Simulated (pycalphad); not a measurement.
# Phase fractions of Al-2.283Ti (wt.%)

CALPHAD calculation (pycalphad, COST 507 light-alloy database (1999)), 1 atm. These are 1990s assessments: newer ones move some temperatures and phases. Amounts are mole fractions of atoms. Kinetics are ignored, which matters at the lower temperatures.

```csv
T (K),liquid,AL3M_D022,fcc
1250,1.000,-,-
1200,0.984,0.016,-
1150,0.972,0.028,-
1100,0.963,0.037,-
1050,0.957,0.043,-
1000,0.954,0.046,-
950,0.951,0.049,-
900,-,0.029,0.971
850,-,0.035,0.965
800,-,0.040,0.960
750,-,0.043,0.957
700,-,0.046,0.954
650,-,0.049,0.951
600,-,0.050,0.950
550,-,0.051,0.949
500,-,0.052,0.948
```

Database names, with the compositions (at.%) that they take in these runs: AL3M_D022: Al 75 Ti 25.
